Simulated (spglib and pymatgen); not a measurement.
**Ce$_{3}$Te$_{4}$: one structure**

```yaml
crystal:
  lattice:
    - [-4.84072, 4.84072, 4.84072]
    - [4.84072, -4.84072, 4.84072]
    - [4.84072, 4.84072, -4.84072]
  atoms:
    - { symbol: Ce, position: [0.87500, 0.12500, 0.75000] }
    - { symbol: Ce, position: [0.62500, 0.37500, 0.25000] }
    - { symbol: Ce, position: [0.75000, 0.87500, 0.12500] }
    - { symbol: Ce, position: [0.25000, 0.62500, 0.37500] }
    - { symbol: Ce, position: [0.12500, 0.75000, 0.87500] }
    - { symbol: Ce, position: [0.37500, 0.25000, 0.62500] }
    - { symbol: Te, position: [0.65064, 0.65064, 0.65064] }
    - { symbol: Te, position: [0.34936, 0.50000, 0.00000] }
    - { symbol: Te, position: [0.50000, 0.00000, 0.84936] }
    - { symbol: Te, position: [0.00000, 0.34936, 0.50000] }
    - { symbol: Te, position: [0.84936, 0.50000, 0.00000] }
    - { symbol: Te, position: [0.15064, 0.15064, 0.15064] }
    - { symbol: Te, position: [0.00000, 0.84936, 0.50000] }
    - { symbol: Te, position: [0.50000, 0.00000, 0.34936] }
```

### Question
Compute the reciprocal basis b1, b2, b3 (a_i·b_j = 2π δ_ij).

### Answer
rows in 1/Å:
```
0.0000  0.6490  0.6490
0.6490  0.0000  0.6490
0.6490  0.6490  0.0000
```

Zone volume 0.5467 Å⁻³.

### Question
How many irreducible k-points remain of a Γ-centred 4×4×4 mesh, with time reversal?

### Answer
8 of 64.

### Question
Give a standard band path and its points in this reciprocal basis.

### Answer
One answer among several that fit: the path of Hinuma et al. (seekpath, lattice type cI1): Γ–H, H–N, N–Γ, Γ–P, P–H, P–N.

| point | k1 | k2 | k3 |
|---|---|---|---|
| Γ | 0.0000 | 0.0000 | 0.0000 |
| H | 0.5000 | -0.5000 | 0.5000 |
| N | 0.0000 | 0.0000 | 0.5000 |
| P | 0.2500 | 0.2500 | 0.2500 |

Structure: Materials Project mp-22422, relaxed with DFT. By spglib and pymatgen, symprec 0.01 Å.
